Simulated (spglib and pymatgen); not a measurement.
Space group Cmcm (No. 63); a = 7.6388 Å, b = 11.4088 Å, c = 11.5867 Å, α = β = γ = 90.00°

```
atom  site  symmetry       x       y       z
----  ----  --------  ------  ------  ------
Hf      4c       m2m  0.0000  0.0471  0.2500
Zn     16h         1  0.1690  0.1856  0.0681
Zn     16h         1  0.2001  0.4488  0.1339
Zn      8g       ..m  0.3366  0.1465  0.2500
Zn      8f       m..  0.0000  0.1765  0.6393
Zn      8f       m..  0.0000  0.6224  0.0306
Zn      4c       m2m  0.0000  0.2931  0.2500
Zn      4a     2/m..  0.0000  0.0000  0.0000
```

**Question.** Which lines does a powder of this crystal give with Cu Kα radiation (λ = 1.54184 Å)?

**Answer.** Simulated powder pattern, Cu Kα, λ = 1.54184 Å (kinematic, ideal powder, no thermal factors, no anomalous dispersion; the 30 strongest lines at most, above 1 %, up to 2θ = 90°):

```
2θ (°)  d (Å)  I/Imax (%)    hkl
------  -----  ----------  -----
13.95   6.347          21  (110)
17.33   5.118          11  (021)
20.76   4.279          13  (112)
30.46   2.935         9.6  (132)
36.14   2.485          27  (310)
39.03   2.308          34  (204)
39.27   2.294          40  (043)
39.46   2.284          41  (312)
40.22   2.242         100  (241)
40.91   2.206          87  (134)
41.29   2.186          18  (150)
42.06   2.148          39  (151)
42.09   2.147          69  (025)
42.24   2.140          44  (224)
42.52   2.126         9.5  (242)
42.74   2.116          25  (330)
43.29   2.090          94  (313)
44.28   2.046          16  (152)
45.65   1.987          19  (332)
47.62   1.910          10  (400)
58.73   1.572          12  (441)
71.89   1.313         9.5  (175)
72.62   1.302          11  (282)
73.17   1.293          15  (373)
74.52   1.273          19  (534)
74.53   1.273          13  (600)
75.31   1.262          12  (551)
76.06   1.251          17  (318)
88.04   1.109         9.3  (159)
89.50   1.095          11  (625)
```

Structure: Materials Project mp-1016106, relaxed with DFT. Analysis: spglib and pymatgen, 0.01 Å.
